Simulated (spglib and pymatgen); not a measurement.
Data:

```
CELL_PARAMETERS angstrom
      0.00000     5.77055     5.77055
      5.77055     0.00000     5.77055
      5.77055     5.77055     0.00000
ATOMIC_POSITIONS crystal
  Lu 0.12500 0.62500 0.62500
  Lu 0.62500 0.62500 0.12500
  Lu 0.62500 0.12500 0.62500
  Lu 0.62500 0.62500 0.62500
  Cd 0.25000 0.25000 0.25000
  Cd 0.00000 0.00000 0.00000
  Se 0.85094 0.38302 0.38302
  Se 0.86698 0.86698 0.39906
  Se 0.38302 0.85094 0.38302
  Se 0.86698 0.86698 0.86698
  Se 0.38302 0.38302 0.38302
  Se 0.86698 0.39906 0.86698
  Se 0.38302 0.38302 0.85094
  Se 0.39906 0.86698 0.86698
```

Reduce this cell to its standard setting and name the space group.

Cubic, point group m-3m, Pearson symbol cF56, spinel structure; the primitive cell holds 14 atoms. Sites, in one of the equivalent choices of origin:

Space group Fd-3m, origin choice 1 (No. 227); a = 11.5411 Å, b = 11.5411 Å, c = 11.5411 Å, α = 90.00°, β = 90.00°, γ = 90.00°

| atom | site | symmetry | x | y | z |
|---|---|---|---|---|---|
| Lu | 16c | .-3m | 0.1250 | 0.1250 | 0.1250 |
| Cd | 8b | -43m | 0.5000 | 0.5000 | 0.5000 |
| Se | 32e | .3m | 0.3670 | 0.3670 | 0.3670 |

Structure: Materials Project mp-1103982, relaxed with DFT. Analysis: spglib and pymatgen, 0.01 Å.
